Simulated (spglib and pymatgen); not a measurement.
Space group Cmcm (No. 63); a = 4.5909 Å, b = 16.9954 Å, c = 9.2541 Å, α = β = γ = 90.00°

| atom | site | symmetry | x | y | z |
|---|---|---|---|---|---|
| La | 4c | m2m | 0.0000 | 0.2079 | 0.7500 |
| La | 4a | 2/m.. | 0.0000 | 0.0000 | 0.0000 |
| Zn | 8f | m.. | 0.0000 | 0.1858 | 0.1075 |
| Zn | 8f | m.. | 0.0000 | 0.3419 | 0.0119 |
| Zn | 4c | m2m | 0.0000 | 0.6058 | 0.2500 |
| Pb | 4c | m2m | 0.0000 | 0.4443 | 0.2500 |

### Question
List the strongest reflections for Cu Kα radiation (λ = 1.54184 Å).

### Answer
Simulated powder pattern, Cu Kα, λ = 1.54184 Å (kinematic, ideal powder, no thermal factors, no anomalous dispersion; the 30 strongest lines at most, above 1 %, up to 2θ = 90°):

```
2θ (°)  I/Imax (%)       hkl
------  ----------  --------
14.15           10     (021)
20.03          9.0     (110)
23.03           11     (041)
26.79           28     (131)
27.87           65     (112)
30.84           12     (023)
31.67          100     (132)
32.78           58     (150)
33.07           24     (061)
34.22          8.5     (151)
35.45           27     (113)
37.22           37     (062)
38.59           21     (133)
38.93           26     (004)
39.25           57     (200)
43.27           17     (171)
43.37           26     (063)
44.16           10     (114)
44.29           17     (153)
46.80          9.5     (134)
47.07          9.6     (082)
52.24           13     (261)
52.39           13     (190)
55.20           23     (262)
56.47           17     (204)
59.91           20     (263)
65.99           18     (136)
66.43           12     (332)
67.16           20     (194)
82.74          9.1  (2 12 2)
```

Coordinates from mp-1105849 of the Materials Project (computed, not measured). By spglib and pymatgen, symprec 0.01 Å.
